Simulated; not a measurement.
# OH on Pb(110): change of the work function, part 3 of 5

How does OH on the longbridge site change the work function of Pb(110) as the layer fills?

Plane-wave DFT, PBE, built-in PAW (the session's first sound run).

So far, work function, upper face (eV): step 2 (the clean slab) 3.70; step 3 (47 atoms, coverage 0.111 ML, cell 3x3) 3.57.

## Step 4: Adsorbate added, k-mesh 3×5×1, coverage 0.25 ML

System of this step: OH/Pb(110). The cell holds 22 atoms: 20 Pb, 1 O and 1 H. Its edges and angles: a = 9.900 Å, b = 7.000 Å, c = 26.418 Å, α = 90.0°, β = 90.0°, γ = 90.0°. Vacuum lies along c.

Another coverage, to see how the dipoles act on each other as their distance changes.

input.yaml

```yaml
crystal:
  lattice:
    - [9.9, 0.0, 0.0]
    - [0.0, 7.0003571338, 0.0]
    - [0.0, 0.0, 26.4178077473]
  atoms:
    - { symbol: Pb, position: [0.0, 0.0, 0.3406792905] }
    - { symbol: Pb, position: [0.25, 0.25, 0.4069258656] }
    - { symbol: Pb, position: [0.0, 0.0, 0.4733471851] }
    - { symbol: Pb, position: [0.25, 0.25, 0.5443446341] }
    - { symbol: Pb, position: [0.0, 0.0, 0.6032978928] }
    - { symbol: Pb, position: [0.0, 0.5, 0.3406792905] }
    - { symbol: Pb, position: [0.25, 0.75, 0.4069258656] }
    - { symbol: Pb, position: [0.0, 0.5, 0.4733471851] }
    - { symbol: Pb, position: [0.25, 0.75, 0.5443446341] }
    - { symbol: Pb, position: [0.0, 0.5, 0.6032978928] }
    - { symbol: Pb, position: [0.5, 0.0, 0.3406792905] }
    - { symbol: Pb, position: [0.75, 0.25, 0.4069258656] }
    - { symbol: Pb, position: [0.5, 0.0, 0.4733471851] }
    - { symbol: Pb, position: [0.75, 0.25, 0.5443446341] }
    - { symbol: Pb, position: [0.5, 0.0, 0.6032978928] }
    - { symbol: Pb, position: [0.5, 0.5, 0.3406792905] }
    - { symbol: Pb, position: [0.75, 0.75, 0.4069258656] }
    - { symbol: Pb, position: [0.5, 0.5, 0.4733471851] }
    - { symbol: Pb, position: [0.75, 0.75, 0.5443446341] }
    - { symbol: Pb, position: [0.5, 0.5, 0.6032978928] }
    - { symbol: O, position: [0.25, 0.0, 0.6222245201] }
    - { symbol: H, position: [0.25, 0.0, 0.6593207095] }
kpoints:
  mp_grid: { grid: [3, 5, 1] }
hamiltonian:
  xc: pbe
scf:
  occupations: { method: fermi_dirac, width: 0.1 }
  convergence: { dr2_threshold: 1.0e-08 }
efield:
  axis: 3
  dipole_correction: true
  ramp_position: 0.97
  ramp_width: 0.06
relax:
  f_tol: 0.02
  max_steps: 60
  constraints: [{ sites: [0, 1, 5, 6, 10, 11, 15, 16] }]
output:
  bader: true
  dos: { projected: true, e_range: [-8, 4] }
  write_potential: true
  write_density: true
  volumetric_format: npy
  elf: true
```

Launch:

```
> dft run input.yaml --threads 4 --pin off --max-ram 12288MiB --backend cpu --events-out ev --progress --plain --runs-dir out
```

Numbers of over 12 decimals in the logs are rounded to 6 here.

The program printed:

```text
[...]
Crystal: 22 atoms, lattice volume = 1830.847 Å³
Basis set: ecut = 420 eV, 35847 PW (Γ), exchange–correlation on 144×96×360 points (8 copies of the dense FFT grid, shifted against one another)
Bands: 173, of which v1, the nominal top of the filled ones, is band 144 counted from 1 (143 counted from 0)
Symmetry: 4 space group operations
[...]
k-points: 6 of 15
[...]
SCF iter   1: F=—  HF=-238708.125438 eV  |F-HF|=—  |Δ(HF+E_count)|=         —  Δρ=1.23e-3  dr2=2.83e-1  ethr=1.77e-3  p=0.071 e·Å  D=7.03e-3 V/Å  ΔV_dip=-0.19 eV  dr2_dipole=9.02e-2  V_vac-E_F(+/−)=3.44/3.63 eV  ⟨swp⟩=8.2  Hψ=4922  notcnv=0  defer=2
[...]
SCF iter   9: F=-238708.120018 eV  HF=-238708.120018 eV  |F-HF|=1.83e-9  |Δ(HF+E_count)|=   8.35e-9  Δρ=1.64e-7  dr2=8.81e-10  ethr=3.48e-12  p=0.087 e·Å  D=8.62e-3 V/Å  ΔV_dip=-0.23 eV  dr2_dipole=8.47e-11  V_vac-E_F(+/−)=3.43/3.66 eV  ⟨swp⟩=9.3  Hψ=6875  notcnv=0
SCF 1 converged in 9 iterations: F = -238708.120018 eV  dr2 = 8.81e-10
[...]
relax step   1: F+E_penalty+E_count = -238708.12001815 eV  Δ(F+E_penalty+E_count) = +0.000e0 eV  max|allowed force component| = 7.167e-1 eV/Å  Δτ_max = 0.0000 Å  (9 SCF iters, accepted)
[...]
SCF iter   8: F=-238708.209903 eV  HF=-238708.209903 eV  |F-HF|=5.60e-8  |Δ(HF+E_count)|=   5.27e-8  Δρ=6.09e-7  dr2=9.94e-9  ethr=3.48e-12  p=0.069 e·Å  D=6.86e-3 V/Å  ΔV_dip=-0.18 eV  dr2_dipole=2.84e-13  V_vac-E_F(+/−)=3.47/3.65 eV  ⟨swp⟩=14.0  Hψ=8686  notcnv=0
SCF 2 converged in 8 iterations: F = -238708.209903 eV  dr2 = 9.94e-9
relax step   2: F+E_penalty+E_count = -238708.20990263 eV  Δ(F+E_penalty+E_count) = -8.988e-2 eV  max|allowed force component| = 1.985e-1 eV/Å  Δτ_max = 0.1581 Å  (8 SCF iters, accepted)
SCF iter   1: F=—  HF=-238708.268548 eV  |F-HF|=—  |Δ(HF+E_count)|=         —  Δρ=3.85e-3  dr2=1.08e-1  ethr=4.17e-4  p=0.069 e·Å  D=6.86e-3 V/Å  ΔV_dip=-0.18 eV  dr2_dipole=1.37e-3  V_vac-E_F(+/−)=3.48/3.66 eV  ⟨swp⟩=4.7  Hψ=2696  notcnv=0  defer=23
[...]
SCF iter   8: F=-238708.244245 eV  HF=-238708.244245 eV  |F-HF|=5.39e-8  |Δ(HF+E_count)|=   5.66e-8  Δρ=3.85e-7  dr2=3.45e-9  ethr=3.48e-12  p=0.064 e·Å  D=6.37e-3 V/Å  ΔV_dip=-0.17 eV  dr2_dipole=3.39e-11  V_vac-E_F(+/−)=3.48/3.65 eV  ⟨swp⟩=14.3  Hψ=8342  notcnv=0
SCF 3 converged in 8 iterations: F = -238708.244245 eV  dr2 = 3.45e-9
[...]
relax step   3: F+E_penalty+E_count = -238708.24424460 eV  Δ(F+E_penalty+E_count) = -3.434e-2 eV  max|allowed force component| = 2.172e-1 eV/Å  Δτ_max = 0.1089 Å  (8 SCF iters, accepted)
[...]
relax step   4: F+E_penalty+E_count = -238708.31587829 eV  Δ(F+E_penalty+E_count) = -7.163e-2 eV  max|allowed force component| = 1.475e-1 eV/Å  Δτ_max = 0.1972 Å  (8 SCF iters, accepted)
[...]
relax step   5: F+E_penalty+E_count = -238708.38233508 eV  Δ(F+E_penalty+E_count) = -6.646e-2 eV  max|allowed force component| = 9.848e-2 eV/Å  Δτ_max = 0.1962 Å  (8 SCF iters, accepted)
[...]
relax step   6: F+E_penalty+E_count = -238708.41454514 eV  Δ(F+E_penalty+E_count) = -3.221e-2 eV  max|allowed force component| = 7.546e-2 eV/Å  Δτ_max = 0.1937 Å  (8 SCF iters, accepted)
[...]
relax step   7: F+E_penalty+E_count = -238708.42044147 eV  Δ(F+E_penalty+E_count) = -5.896e-3 eV  max|allowed force component| = 6.748e-2 eV/Å  Δτ_max = 0.0580 Å  (8 SCF iters, accepted)
[...]
relax step   8: F+E_penalty+E_count = -238708.42353018 eV  Δ(F+E_penalty+E_count) = -3.089e-3 eV  max|allowed force component| = 6.718e-2 eV/Å  Δτ_max = 0.0413 Å  (8 SCF iters, accepted)
SCF iter   1: F=—  HF=-238708.423688 eV  |F-HF|=—  |Δ(HF+E_count)|=         —  Δρ=3.68e-4  dr2=1.09e-3  ethr=5.16e-6  p=0.076 e·Å  D=7.52e-3 V/Å  ΔV_dip=-0.20 eV  dr2_dipole=2.31e-5  V_vac-E_F(+/−)=3.45/3.65 eV  ⟨swp⟩=3.0  Hψ=2302  notcnv=0  defer=19
[...]
SCF iter   6: F=-238708.423710 eV  HF=-238708.423710 eV  |F-HF|=7.89e-9  |Δ(HF+E_count)|=   7.72e-8  Δρ=3.77e-7  dr2=4.04e-9  ethr=3.48e-12  p=0.075 e·Å  D=7.45e-3 V/Å  ΔV_dip=-0.20 eV  dr2_dipole=6.68e-11  V_vac-E_F(+/−)=3.45/3.65 eV  ⟨swp⟩=14.2  Hψ=7745  notcnv=0
SCF 9 converged in 6 iterations: F = -238708.423710 eV  dr2 = 4.04e-9
relax step   9: F+E_penalty+E_count = -238708.42371036 eV  Δ(F+E_penalty+E_count) = -1.802e-4 eV  max|allowed force component| = 6.738e-3 eV/Å  Δτ_max = 0.0105 Å  (6 SCF iters, accepted)
[...]
SCF converged after 6 iterations
Free energy (F): -238708.423710 eV
[...]
Internal energy: -238708.029773 eV  (E = F + TS)
E sigma→0 (E₀):  -238708.226742 eV
Entropy (-TS):   -0.393938 eV (-17.906 meV/atom)
Fermi energy:    1.298352 eV
Dipole field:    D = 0.007444 V/Å  (p = 0.075322 e·Å, saw-weighted, corrected)
Work function:   Φ+ = 3.4503 eV   Φ− = 3.6470 eV
[...]
--- Forces (eV/Å), atoms counted from 1 ---
  atom   1  Pb    -0.01158237     0.00000000     0.35424052
  atom   2  Pb     0.00000000     0.04341100    -0.28794382
  atom   3  Pb    -0.00053860     0.00000000     0.00100553
  atom   4  Pb     0.00000000    -0.00151056    -0.00379336
  atom   5  Pb    -0.00137912     0.00000000     0.00048532
  atom   6  Pb     0.04299001     0.00000000     0.22404987
  atom   7  Pb     0.00000000    -0.04341100    -0.28794382
  atom   8  Pb    -0.00020730     0.00000000    -0.00016909
  atom   9  Pb     0.00000000     0.00151056    -0.00379336
  atom  10  Pb     0.00247522     0.00000000     0.00673759
  atom  11  Pb     0.01158237     0.00000000     0.35424052
  atom  12  Pb     0.00000000     0.03039047    -0.29184341
  atom  13  Pb     0.00053860     0.00000000     0.00100553
  atom  14  Pb     0.00000000    -0.00206918    -0.00443758
  atom  15  Pb     0.00137912     0.00000000     0.00048532
  atom  16  Pb    -0.04299001     0.00000000     0.22404987
  atom  17  Pb     0.00000000    -0.03039047    -0.29184341
  atom  18  Pb     0.00020730     0.00000000    -0.00016909
  atom  19  Pb     0.00000000     0.00206918    -0.00443758
  atom  20  Pb    -0.00247522     0.00000000     0.00673759
  atom  21  O      0.00000000     0.00000000    -0.00335853
  atom  22  H      0.00000000     0.00000000     0.00668219
  max |Σ_I F_I| component: 1.32e-5 eV/Å
--- Band table (eV; the first three rows and the last of 6) ---
  k-point 0: bands = [... 140 lower, 0.4416, 0.6099, 1.0063, 1.1838, 1.8524, 1.8950, 1.9612, 2.0929, ... 25 higher]
  k-point 1: bands = [... 140 lower, 0.5582, 0.6657, 0.7992, 1.0078, 1.4578, 1.9319, 1.9578, 2.1230, ... 25 higher]
  k-point 2: bands = [... 140 lower, 0.7552, 1.0353, 1.1539, 1.2233, 1.3013, 1.6082, 1.7893, 1.9085, ... 25 higher]
  k-point 5: bands = [... 140 lower, 1.1103, 1.1278, 1.1283, 1.3920, 1.4105, 1.6770, 1.7673, 1.8838, ... 25 higher]
--- Relaxed structure (9 steps of the walk, 9 accepted, 0 SCFs on fresh bases) ---
  F+E_penalty+E_count = -238708.42371036 eV   max|allowed force component| = 6.738e-3 eV/Å
  atoms:
    - { symbol: Pb, position: [0.0, 0.0, 0.340679] }
    - { symbol: Pb, position: [0.25, 0.25, 0.406926] }
    - { symbol: Pb, position: [-0.00407469, 0.0, 0.472389] }
    - { symbol: Pb, position: [0.25, 0.254171, 0.538465] }
    - { symbol: Pb, position: [0.040042, 0.0, 0.611701] }
    - { symbol: Pb, position: [0.0, 0.5, 0.340679] }
    - { symbol: Pb, position: [0.25, 0.75, 0.406926] }
    - { symbol: Pb, position: [-0.00548358, 0.5, 0.473273] }
    - { symbol: Pb, position: [0.25, 0.745829, 0.538465] }
    - { symbol: Pb, position: [-0.00132014, 0.5, 0.601521] }
    - { symbol: Pb, position: [0.5, 0.0, 0.340679] }
    - { symbol: Pb, position: [0.750000, 0.25, 0.406926] }
    - { symbol: Pb, position: [0.504075, 0.0, 0.472389] }
    - { symbol: Pb, position: [0.750000, 0.248993, 0.545683] }
    - { symbol: Pb, position: [0.459958, 0.0, 0.611701] }
    - { symbol: Pb, position: [0.5, 0.5, 0.340679] }
    - { symbol: Pb, position: [0.750000, 0.75, 0.406926] }
    - { symbol: Pb, position: [0.505484, 0.5, 0.473273] }
    - { symbol: Pb, position: [0.750000, 0.751007, 0.545683] }
    - { symbol: Pb, position: [0.501320, 0.5, 0.601521] }
    - { symbol: O, position: [0.25, 0.0, 0.657924] }
    - { symbol: H, position: [0.25, 0.0, 0.694740] }
--- Bader charges: 22 sites ---
  site symbol  charge [e]  shift [e]
     0     Pb      0.0368     0.0000
     1     Pb     -0.0422     0.0000
     2     Pb      0.0159     0.0000
     3     Pb     -0.0391     0.0000
     4     Pb      0.3992     0.0001
     5     Pb      0.0386     0.0000
     6     Pb     -0.0422     0.0000
     7     Pb      0.0153     0.0000
     8     Pb     -0.0391     0.0000
     9     Pb      0.0092     0.0000
    10     Pb      0.0369     0.0000
    11     Pb     -0.0506     0.0000
    12     Pb      0.0159     0.0000
    13     Pb     -0.0496     0.0000
    14     Pb      0.3991     0.0001
    15     Pb      0.0386     0.0000
    16     Pb     -0.0506     0.0000
    17     Pb      0.0153     0.0000
    18     Pb     -0.0497     0.0000
    19     Pb      0.0092     0.0000
    20      O     -1.1897     0.0015
    21      H      0.5230     0.0013
  estimated error of the sums over rays = 3.4e-4 e
```

Elapsed: 12 min, on 4 threads of Arm Neoverse V1, shared host; peak memory 6.3 GiB.

Relaxation path:

```csv
step,energy less that of the first step (eV),largest force component (eV/Å)
1,0.0000,0.7167
2,-0.0899,0.1985
3,-0.1242,0.2172
4,-0.1959,0.1475
5,-0.2623,0.0985
6,-0.2945,0.0755
7,-0.3004,0.0675
8,-0.3035,0.0672
9,-0.3037,0.0067
```

The run keeps the 4 symmetry operations that it works with, so distortions that break them were not tested.

The atoms that moved most (Å):

```csv
atom,dx,dy,dz,length
O21,0.000,0.000,0.943,0.943
H22,0.000,0.000,0.936,0.936
Pb15,-0.396,0.000,0.222,0.454
Pb5,0.396,0.000,0.222,0.454
Pb9,0.000,-0.029,-0.155,0.158
Pb4,0.000,0.029,-0.155,0.158
Pb8,-0.054,0.000,-0.002,0.054
Pb18,0.054,0.000,-0.002,0.054
```

Final coordinates:

```
Pb O H
1.0
     9.90000    0.00000    0.00000
     0.00000    7.00036    0.00000
     0.00000    0.00000   26.41781
Pb O H
20 1 1
Direct
  0.00000 0.00000 0.34068
  0.25000 0.25000 0.40693
  0.99593 0.00000 0.47239
  0.25000 0.25417 0.53847
  0.04004 0.00000 0.61170
  0.00000 0.50000 0.34068
  0.25000 0.75000 0.40693
  0.99452 0.50000 0.47327
  0.25000 0.74583 0.53847
  0.99868 0.50000 0.60152
  0.50000 0.00000 0.34068
  0.75000 0.25000 0.40693
  0.50407 0.00000 0.47239
  0.75000 0.24899 0.54568
  0.45996 0.00000 0.61170
  0.50000 0.50000 0.34068
  0.75000 0.75000 0.40693
  0.50548 0.50000 0.47327
  0.75000 0.75101 0.54568
  0.50132 0.50000 0.60152
  0.25000 0.00000 0.65792
  0.25000 0.00000 0.69474
```

Numbers from this step:

- energy at zero smearing: -238708.2267 eV
- work function, upper face: 3.450 eV
- work function, lower face: 3.647 eV
- dipole along the normal: 0.07532 e·Å
- step between the vacuum levels: -0.1967 eV

The density of states has structure finer than the step of the table below, so its rows give means over 0.25 eV, whole bins alone (the curve runs from -8 to 1.98 eV). Peaks (eV: height): -7.010: 53.9, -3.730: 37.7, -3.130: 35.4, -2.320: 30.3, -1.050: 40.6, -0.150: 30.0, 1.890: 32.8.

Table of density of states by energy, zero at the Fermi level; means over each step:

```csv
energy (eV),density of states (states/eV a cell)
-7.75,14.1
-7.50,11.8
-7.25,15.7
-7.00,19.9
-6.75,7.44
-6.50,0.196
-6.25,5.93
-6.00,0.110
-5.75,0
-5.50,0
-5.25,0
-5.00,0
-4.75,0
-4.50,0
-4.25,0
-4.00,0
-3.75,8.75
-3.50,1.29
-3.25,11.6
-3.00,6.65
-2.75,8.54
-2.50,12.4
-2.25,18.5
-2.00,15.3
-1.75,11.5
-1.50,9.92
-1.25,13.5
-1.00,17.9
-0.75,8.03
-0.50,10.2
-0.25,12.7
0.00,11.5
0.25,6.34
0.50,12.5
0.75,16.1
1.00,14.9
1.25,11.6
1.50,14.7
1.75,16.7
```

Projected DOS per atom over height of the atomic layer and energy from the Fermi level. Layers: Pb4 Pb4 Pb4 Pb4 Pb4 O H from below.

Ten even steps from '0' (0.0 states/eV) to '9' (2.9 states/eV), each cell a mean:
```
3222300
2112200
3122300
2011200
3111200
2111200
2212200
2212200
2222110
2332110
1111020
0010090
0000090
0000000
0000000
0000000
0000000
0000030
0000020
2222100
2222110
2112210
```
Columns: height of the atomic layer (Å) from 9 to 18.4 (not evenly spaced); rows upwards: energy from the Fermi level (eV) from -7.96 to 1.95.

Electrostatic potential energy in the ca plane at fractional y = 0.000, with atoms of Pb and O and H within 0.2 Å of it. With pseudopotentials it is smooth inside the atoms' cores, unlike the true potential.

Ten even steps from '0' (-39 eV) to '9' (5 eV), each cell a mean:
```
27997202105899862003799999999999999999999999
68998610037999987678999999999999999999999999
89999876689999999999999999999999999999999999
99999999999999999999999999999999999999999999
99999999999999999999999999999999999999999999
99999999999999999999999999999999999999999999
99999999999999999999999999999999999999999999
99999999999999999999999999999999999999999999
99999988889999999999999999999999999999999999
89999742368999998889999999999999999999999999
48998400016999985336899999999999999999999999
17997103204899840001689999999999999999999999
27998301105899720320489999999999999999999999
68998621148999830110589999999999999999999999
89999887789999862013799999999999999999999999
99999999999999987778899999999999999999999999
99999999999999999998436789999999999999999999
99999999999999999995000128999999999999999999
99999999999999999996102458999999999999999999
99999999999999998888768999999999999999999999
99999998899999985346899999999999999999999999
89999864478999840001689999999999999999999999
48998500026999720320489999999999999999999999
17997203204899820210589999999999999999999999
```
Columns run along c (16.0 Å, from fractional 0.37 to 0.98 of the cell; values clipped at the 3rd and 97th percentile), rows up along a (9.9 Å). Atoms in or near the plane, at fractional coordinates: Pb at (0.47, 0.00), Pb at (0.61, 0.04), Pb at (0.47, 0.50), Pb at (0.61, 0.46), O at (0.66, 0.25), H at (0.69, 0.25).

ELF in the ca plane at fractional y = 0.000, with atoms of Pb and O and H within 0.2 Å of it. It is the smooth field of the valence electrons, not physical close to the nuclei.

Ten even steps from '0' (0.00) to '9' (0.97), each cell a mean:
```
00232233310034321244334454210000000000000000
33332223333343311123444554210000000000000000
43332222333332211112334432100000000000000000
33222221222221111111112211000000000000000000
11222211111111122211100000000000000000000000
11111111111111122221100000000000000000000000
11112111111111122211100000000000000000000000
22222211111111122111111100000000000000000000
33322222233322211111223321100000000000000000
44332223344433211123344543210000000000000000
11332233321234321234444554210000000000000000
00132233300034321343114444210000000000000000
00232233310134322331002443100000000000000000
33332233333343222332003321000000000000000000
43322222333332222333333211000000000000000000
33222221122211122332222454322100000000000000
22222211111111122221126877776310000000000000
11111111111111112210037647999520000000000000
11122111111111112211037767998510000000000000
22222211111111122222114776554200000000000000
33322222223222222333332232110000000000000000
44332223334433222333123211000000000000000000
11332233331243322331002432000000000000000000
00132233310034321342003443200000000000000000
```
Columns run along c (16.0 Å, from fractional 0.33 to 0.94 of the cell), rows up along a (9.9 Å). Atoms in or near the plane, at fractional coordinates: Pb at (0.34, 0.00), Pb at (0.47, 0.00), Pb at (0.61, 0.04), Pb at (0.34, 0.50), Pb at (0.47, 0.50), Pb at (0.61, 0.46), O at (0.66, 0.25), H at (0.69, 0.25).

Valence density in the ca plane at fractional y = 0.000, with atoms of Pb and O and H within 0.2 Å of it. It is the smooth field of the valence electrons, not physical close to the nuclei.

Ten steps, logarithmic in the rise over the least value, from '0' (0.00 × 1e0 e/Å³) to '9' (9.27 × 1e0 e/Å³), each cell a mean:
```
99752123689864211245665310000000000000000000
66532112467653111123332110000000000000000000
33321111234322111111111000000000000000000000
11111111111111111110000000000000000000000000
01111111111111111110000000000000000000000000
00111111100001111110000000000000000000000000
00111111110011111110000000000000000000000000
11111111111111111110000000000000000000000000
22211111222221111111110000000000000000000000
55421112345532111112221100000000000000000000
88642123578763211134553210000000000000000000
99852123689974211247886420000000000000000000
99752123589864211368997421000000000000000000
66532112456642111357987421000000000000000000
33321111233321111235665321000000000000000000
11111111111111111123333433110000000000000000
01111111111111111111125776421000000000000000
00111111100011111111136897642000000000000000
00111111100011111111125887541000000000000000
11111111111111111112224554310000000000000000
22211111122211111234543322100000000000000000
55421112344432111246876321000000000000000000
88642113578753211358997421000000000000000000
99852123689974211358997420000000000000000000
```
Columns run along c (16.0 Å, from fractional 0.33 to 0.94 of the cell), rows up along a (9.9 Å). Atoms in or near the plane, at fractional coordinates: Pb at (0.34, 0.00), Pb at (0.47, 0.00), Pb at (0.61, 0.04), Pb at (0.34, 0.50), Pb at (0.47, 0.50), Pb at (0.61, 0.46), O at (0.66, 0.25), H at (0.69, 0.25).

The relaxation took 9 steps and lowered the energy by 0.30 eV; the largest force on the free atoms ends at 0.0067 eV/Å.

By hand: a sheet of dipoles makes a step −p/(ε₀A) in the electron's potential. With e/ε₀ = 180.95 V·Å, p = 0.07532 e·Å and A = 69.30 Å², that is −180.95 × (0.07532) / 69.30 = -0.197 eV, and the two vacuum levels of the run differ by -0.197 eV.

The covered face has 3.45 eV, -0.25 eV against the clean one; the bare back face has moved by -0.02 eV, a measure of how thin the slab is.

(Continued in part 4 of 5.)

[Logs are printed without paths, hosts, clocks, repeated set-up lines and the standing remarks that a program may print on its own settings, such as how far it seeks lower states.]

[Hosts, paths, dates, database ids (printed as entryN), source tags and the programs' standing remarks are cut or masked in the printed files.]

[Maps of the electrostatic potential energy from the program leave out the sawtooth potential of an applied field or a dipole correction, so their vacuum need not be flat; planar profiles and work functions include it.]

[The density of states shown here was stored with 400 of the rows of the run's finer table, so its peaks can read low, often by over a quarter, or be missed, and its means over a window can be off by a tenth or more.]
